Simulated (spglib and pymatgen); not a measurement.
## NaCoF3: one structure

```yaml
crystal:
  lattice:
    - [5.57464, 0.00000, 0.00000]
    - [0.00000, 7.70450, 0.00000]
    - [0.00000, 0.00000, 5.36910]
  atoms:
    - { symbol: Na, position: [0.93892, 0.75000, 0.01805] }
    - { symbol: Na, position: [0.06108, 0.25000, 0.98195] }
    - { symbol: Na, position: [0.56108, 0.25000, 0.51805] }
    - { symbol: Na, position: [0.43892, 0.75000, 0.48195] }
    - { symbol: Co, position: [0.00000, 0.50000, 0.50000] }
    - { symbol: Co, position: [0.50000, 0.50000, 0.00000] }
    - { symbol: Co, position: [0.50000, 0.00000, 0.00000] }
    - { symbol: Co, position: [0.00000, 0.00000, 0.50000] }
    - { symbol: F, position: [0.30317, 0.44142, 0.69249] }
    - { symbol: F, position: [0.69683, 0.55858, 0.30751] }
    - { symbol: F, position: [0.19683, 0.55858, 0.19249] }
    - { symbol: F, position: [0.80317, 0.44142, 0.80751] }
    - { symbol: F, position: [0.80317, 0.05858, 0.80751] }
    - { symbol: F, position: [0.19683, 0.94142, 0.19249] }
    - { symbol: F, position: [0.69683, 0.94142, 0.30751] }
    - { symbol: F, position: [0.30317, 0.05858, 0.69249] }
    - { symbol: F, position: [0.45971, 0.25000, 0.11262] }
    - { symbol: F, position: [0.54029, 0.75000, 0.88738] }
    - { symbol: F, position: [0.04029, 0.75000, 0.61262] }
    - { symbol: F, position: [0.95971, 0.25000, 0.38738] }
```

Task: Give the reciprocal lattice vectors (with 2π) and the volume of the Brillouin zone.

Result: rows in 1/Å:
```
1.1271  0.0000  0.0000
0.0000  0.8155  0.0000
0.0000  0.0000  1.1702
```

Zone volume 1.076 Å⁻³.

Task: How many irreducible k-points remain of a Γ-centred 4×3×4 mesh, with time reversal?

Result: 18 of 48.

The structure is the DFT-relaxed one (GGA, GGA+U or r2SCAN) of Materials Project entry mp-21404. By spglib and pymatgen, symprec 0.01 Å.
